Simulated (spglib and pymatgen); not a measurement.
## KNaMg2F6 structure problem

KNaMg2F6: cubic, a = 8.0151 Å, b = 8.0151 Å, c = 8.0151 Å, α = 90.00°, β = 90.00°, γ = 90.00°.

Problem. Give the spacings of the planes (3 1 -1) and (1 -2 1) and the angle between them.

Solution. d(3 1 -1) = 2.417 Å, d(1 -2 1) = 3.272 Å, angle between normals 90.0°; both lie in the zone [-1 -4 -7].

Problem. Compute d for (3 -2 -1) and (-2 3 3) and their interplanar angle.

Solution. d(3 -2 -1) = 2.142 Å, d(-2 3 3) = 1.709 Å, angle between normals 148.7°; both lie in the zone [-3 -7 5].

Problem. Compute d for (-1 1 3) and (3 -2 1) and their interplanar angle.

Solution. d(-1 1 3) = 2.417 Å, d(3 -2 1) = 2.142 Å, angle between normals 99.3°; both lie in the zone [7 10 -1].

Coordinates from mp-1223317 of the Materials Project (computed, not measured). Worked out with spglib and pymatgen to 0.01 Å.
